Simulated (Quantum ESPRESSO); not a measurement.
A self-consistent single point of Mg3Sb2 (P-3m1, 5 atoms in the cell) with Quantum ESPRESSO.

Level of theory: vdW-DF-cx, GBRV 1.5 ultrasoft (PBE) pseudopotentials (plane waves; Quantum ESPRESSO).

```xyz
5
Lattice="4.5725 0.0000 0.0000 -2.2863 3.9599 0.0000 0.0000 0.0000 7.2447" Properties=species:S:1:pos:R:3 pbc="T T T"
Mg     0.0000     0.0000     0.0000
Mg     0.0000     2.6399     2.6561
Mg     2.2863     1.3200     4.5887
Sb     0.0000     2.6399     5.5920
Sb     2.2863     1.3200     1.6527
```

Reference input (self-consistent single point, DFT, LDA (PZ), plane waves, GBRV 1.5 ultrasoft (LDA) pseudopotentials): ecutwfc = 40 Ry; ecutrho = 200 Ry; occupations = smearing; smearing = gauss; degauss = 0.0036749 Ry; potentials = {Mg: mg_lda_v1.4.uspp.F.UPF, Sb: sb_lda_v1.4.uspp.F.UPF}; K_POINTS = automatic 6 6 3 0 0 0; conv_thr = 1e-10 Ry. This run's input differs from it in these lines:

```diff
@@ -20,2 +20,3 @@
     degauss = 0.0036749
+    input_dft = 'vdw-df-cx'
 /
@@ -25,4 +26,4 @@
 ATOMIC_SPECIES
-Mg    24.3050  mg_lda_v1.4.uspp.F.UPF
-Sb   121.7600  sb_lda_v1.4.uspp.F.UPF
+Mg    24.3050  mg_pbe_v1.4.uspp.F.UPF
+Sb   121.7600  sb_pbe_v1.4.uspp.F.UPF
 ATOMIC_POSITIONS crystal
```

Output, abridged:

```
     Self-consistent Calculation

     iteration #  1     ecut=    40.00 Ry     beta= 0.70

---- Real-time Memory Report at c_bands before calling an iterative solver
           196 MiB given to the printing process from OS
            75 MiB allocation reported by mallinfo(arena+hblkhd)
------------------

     -----------------------------------------------
     Non-local corr. energy    =       1.44622295 Ry
     -----------------------------------------------

     total energy              =    -744.47258112 Ry
     estimated scf accuracy    <       2.33846940 Ry

     iteration #  2     ecut=    40.00 Ry     beta= 0.70

   [... lines left out ...]
     Non-local corr. energy    =       1.47217953 Ry
     -----------------------------------------------

     total energy              =    -745.13833479 Ry
     estimated scf accuracy    <          1.5E-10 Ry

     iteration # 10     ecut=    40.00 Ry     beta= 0.70

---- Real-time Memory Report at c_bands before calling an iterative solver
           255 MiB given to the printing process from OS
            97 MiB allocation reported by mallinfo(arena+hblkhd)
------------------

     -----------------------------------------------
     Non-local corr. energy    =       1.47217977 Ry
     -----------------------------------------------
     End of self-consistent calculation

     the Fermi energy is     7.3678 ev

!    total energy              =    -745.13833479 Ry
     estimated scf accuracy    <          8.9E-11 Ry
     smearing contrib. (-TS)   =      -0.00000000 Ry
     internal energy E=F+TS    =    -745.13833479 Ry

     convergence has been achieved in  10 iterations

     -----------------------------------------------
     Non-local corr. energy    =       1.47217977 Ry
     -----------------------------------------------

     Forces acting on atoms (cartesian axes, Ry/au):

     atom    1 type  1   force =     0.00000000   -0.00000000    0.00000000
     atom    2 type  1   force =    -0.00000000   -0.00000000    0.00003665
     atom    3 type  1   force =     0.00000000    0.00000000   -0.00003665
   [... lines left out ...]
     Total force =     0.005691     Total SCF correction =     0.000059
   [... lines left out ...]
     Non-local corr. energy    =       1.47217977 Ry
     -----------------------------------------------

          total   stress  (Ry/bohr**3)                   (kbar)     P=       -2.20
  -0.00001438  -0.00000000   0.00000000           -2.12       -0.00        0.00
  -0.00000000  -0.00001438   0.00000000           -0.00       -2.12        0.00
   0.00000000   0.00000000  -0.00001606            0.00        0.00       -2.36

   JOB DONE.
```

The run converged in 10 iterations. Against the reference run the pressure goes from -2.16 to -0.22 GPa, the largest force goes from 0.019 to 0.103 eV/Å and the gap on the mesh goes from 0.197 to 0.349 eV.

The starting cell comes from a database of computed structures (which also holds hypothetical and non-ambient phases and stackings), without a prior relaxation at this level. Spin-orbit coupling is off.

Cost on one core of a shared machine: roughly 3 min.
